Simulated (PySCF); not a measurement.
Si(H)2(vinyl)2 (C4H8Si), SMILES C=C[SiH2]C=C.

Coordinates come from a B3LYP-D3(BJ)/def2-SVP optimisation. The values are those of a single conformer.

Calculation: TDA-M06-2X/def2-SVPD run with PySCF.

Vertical excitations. Isolated molecule, no solvent. State labels are in the subgroup C2.

| state | symmetry | energy (eV) | λ (nm) | f | main pairs |
|---|---|---|---|---|---|
| S1 | B | 6.29 | 197 | 0.042 | HOMO−2→LUMO 42 %, HOMO→LUMO 32 %, HOMO−1→LUMO+1 12 %, HOMO−3→LUMO+1 10 % |
| S2 | A | 6.54 | 190 | 0.003 | HOMO−1→LUMO 35 %, HOMO−3→LUMO 25 %, HOMO−2→LUMO+1 24 %, HOMO→LUMO+1 10 % |
| S3 | B | 7.35 | 169 | 0.574 | HOMO→LUMO 59 %, HOMO−2→LUMO 27 % |
| S4 | A | 7.52 | 165 | 0.028 | HOMO→LUMO+1 26 %, HOMO→LUMO+3 15 %, HOMO−1→LUMO 15 %, HOMO−2→LUMO+1 13 % |
| S5 | B | 7.55 | 164 | 0.342 | HOMO−1→LUMO+1 41 %, HOMO→LUMO+2 31 %, HOMO−1→LUMO+3 12 % |
| S6 | A | 7.65 | 162 | 0.026 | HOMO−1→LUMO 41 %, HOMO→LUMO+1 32 %, HOMO−2→LUMO+1 11 % |
| S7 | B | 7.78 | 159 | 0.268 | HOMO−1→LUMO+1 33 %, HOMO→LUMO+2 31 %, HOMO−2→LUMO 14 %, HOMO−1→LUMO+3 8 % |
| S8 | A | 7.81 | 159 | 0.001 | HOMO→LUMO+3 29 %, HOMO−1→LUMO+2 29 %, HOMO→LUMO+1 21 %, HOMO−3→LUMO 7 % |
| S9 | B | 8.07 | 154 | 0.010 | HOMO−4→LUMO 58 %, HOMO−6→LUMO 10 % |
| S10 | A | 8.14 | 152 | 0.017 | HOMO−2→LUMO+1 36 %, HOMO−3→LUMO 30 %, HOMO−4→LUMO+1 13 % |
| T1 | B | 4.53 | 274 | 0 | HOMO→LUMO 60 %, HOMO−1→LUMO+1 26 % |
| T2 | A | 4.57 | 271 | 0 | HOMO−1→LUMO 51 %, HOMO→LUMO+1 35 % |
| T3 | B | 5.96 | 208 | 0 | HOMO−2→LUMO 57 %, HOMO−1→LUMO+1 16 %, HOMO→LUMO 12 %, HOMO−3→LUMO+1 10 % |
| T4 | A | 6.11 | 203 | 0 | HOMO−2→LUMO+1 30 %, HOMO−3→LUMO 30 %, HOMO→LUMO+1 18 %, HOMO−1→LUMO 17 % |
Triplets are in the Tamm–Dancoff approximation.
